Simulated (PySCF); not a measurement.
Gas-phase reaction: ZnBr₂ + 2 H₂ = ZnH₂ + 2 HBr

Computed with PySCF and rigid-rotor harmonic-oscillator thermochemistry at 1 bar. † marks an energy on the PBE0/def2-TZVP geometry and frequencies; other levels use their own. MP2 and CCSD(T) freeze the core. All species are closed-shell singlets. Br, Zn: all electrons, no relativistic terms. ZnH₂: computed as isolated molecules; such fragments, hydroxides, amides, oligomers or adducts are transient or little studied in the gas. MP2 isn't extrapolated to the basis-set limit. CCSD(T) isn't extrapolated to the basis-set limit.

```json
[
 {"level": "CCSD(T)/def2-TZVPP†", "ΔH°(298 K), kJ": "246"},
 {"level": "HF/def2-TZVP†", "ΔH°(298 K), kJ": "281"},
 {"level": "MP2/def2-SVP†", "ΔH°(298 K), kJ": "(withheld)"},
 {"level": "MP2/def2-TZVPP†", "ΔH°(298 K), kJ": "259"},
 {"level": "PBE0/def2-SVP†", "ΔH°(298 K), kJ": "(withheld)"},
 {"level": "PBE0/def2-TZVP", "ΔH°(298 K), kJ": "(withheld)"},
 {"level": "ωB97X-V/def2-TZVP†", "ΔH°(298 K), kJ": "258"}
]
```

Q: Complete the blanks.

A: 
- MP2/def2-SVP†, ΔH°(298 K), kJ: 276
- PBE0/def2-SVP†, ΔH°(298 K), kJ: 251
- PBE0/def2-TZVP, ΔH°(298 K), kJ: 255
